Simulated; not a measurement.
Job for the program: R-MP2/aug-cc-pVTZ on C2H2 (SMILES [C]=C), atoms moved off the minimum.

Input for the program:
```yaml
crystal:
  periodic: [false, false, false]
  atoms:
    - {symbol: C, position_ang: [-0.40050917, 0.07348640, 0.12202301]}
    - {symbol: C, position_ang: [0.72552995, -0.19503296, -0.31960371]}
    - {symbol: H, position_ang: [-0.56330623, 0.81732191, 1.08706073]}
    - {symbol: H, position_ang: [-1.37344589, -0.43952528, -0.21622565]}
basis:
  gaussian:
    orbitals: aug-cc-pVTZ
magnetization: {spin_polarized: false}
correlation: {method: mp2, electrons: outside_noble_gas}
scf: {lower_state_search: off}
output: {forces: true}
```

Program output:

```
WARN dft: RAYON_NUM_THREADS=1 ignored (pool sized by the plan → 1); use --threads N
Functional definition: HF
these checks for a lower state are left out or cut short: starts, cluster_reference, orbital_swaps, neighbouring_geometries, increment
integrals: 0.11 GiB planned
799 factors; integrals over basis functions are off by at most 6.7e-4 eV
mean field: 0.22 GiB planned
mean field evaluation 1: about -2087.2806 eV, gradient 2.4e1 eV
mean field evaluation 2: about -2087.2827 eV, gradient 2.4e1 eV
mean field evaluation 4: about -2089.1059 eV, gradient 2.4e0 eV
mean field evaluation 8: about -2089.1531 eV, gradient 5.7e-4 eV
mean field -2089.15307871 eV, -76.7749595638 hartree, gradient 2.1e-6 eV, S^2 0.000000; 0 other end points of the search recorded, 0 dependent functions left out; unrestricted orbitals would lower it
2 core orbitals not correlated
reference -2089.15307871 eV, -76.7749595638 hartree; 5, 5 occupied and 131, 131 virtual orbitals, 799 factors
densities: 0.27 GiB planned
second order -7.83199688 eV of doubles, -0.00000000 eV of singles
the calculation of the forces begins
Total energy: -2096.98507559 eV, -77.0627801405 hartree
Atom 0 at    -0.400509     0.073486     0.122023 Å, force    -6.605433     1.985568     3.920523 eV/Å
Atom 1 at     0.725530    -0.195033    -0.319604 Å, force     4.086553    -0.860662    -1.574762 eV/Å
Atom 2 at    -0.563306     0.817322     1.087061 Å, force     0.745022    -1.948404    -2.709157 eV/Å
Atom 3 at    -1.373446    -0.439525    -0.216226 Å, force     1.773858     0.823498     0.363396 eV/Å
Dipole moment:    -0.535040     0.113117     0.243398 e Å
Checks for a lower state left out: starts, cluster_reference, orbital_swaps, neighbouring_geometries, increment
```

Self-consistency was reached.

Cost: very roughly 2.4 core-seconds.
